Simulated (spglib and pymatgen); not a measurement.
Simulated powder pattern, Cu Kα, λ = 1.54184 Å (kinematic, ideal powder, no thermal factors, no anomalous dispersion; the 14 strongest lines at most, above 1 %, up to 2θ = 90°):

```json
[
 {"2θ (°)": "27.18", "I/Imax (%)": "29"},
 {"2θ (°)": "30.72", "I/Imax (%)": "27"},
 {"2θ (°)": "31.30", "I/Imax (%)": "100"},
 {"2θ (°)": "41.48", "I/Imax (%)": "26"},
 {"2θ (°)": "48.03", "I/Imax (%)": "32"},
 {"2θ (°)": "54.98", "I/Imax (%)": "25"},
 {"2θ (°)": "58.10", "I/Imax (%)": "27"},
 {"2θ (°)": "58.45", "I/Imax (%)": "18"},
 {"2θ (°)": "65.30", "I/Imax (%)": "6.3"},
 {"2θ (°)": "75.96", "I/Imax (%)": "9.7"},
 {"2θ (°)": "78.94", "I/Imax (%)": "15"},
 {"2θ (°)": "83.83", "I/Imax (%)": "9.1"},
 {"2θ (°)": "85.03", "I/Imax (%)": "6.1"},
 {"2θ (°)": "89.28", "I/Imax (%)": "7.2"}
]
```

Q: Pick the candidate that matches the pattern.
(A) CeO2, Fm-3m (No. 225), a = b = c = 5.4675 Å, α = β = γ = 90.00°
(B) Eu2O3, P-3m1 (No. 164), a = b = 3.7883 Å, c = 5.8208 Å, α = β = 90.00°, γ = 120.00°
(C) EuO, Fm-3m (No. 225), a = b = c = 5.0831 Å, α = β = γ = 90.00°
(D) CdO, Fm-3m (No. 225), a = b = c = 4.7220 Å, α = β = γ = 90.00°

A: B, Eu2O3, P-3m1 (No. 164), a = b = 3.7883 Å, c = 5.8208 Å, α = β = 90.00°, γ = 120.00°

Other candidates: CdO, DFT-relaxed, Materials Project mp-1132; EuO, DFT-relaxed, Materials Project mp-21394; CeO2, DFT-relaxed, Materials Project mp-20194.

Coordinates from mp-1017564 of the Materials Project (computed, not measured). (spglib and pymatgen; tolerance 0.01 Å.)
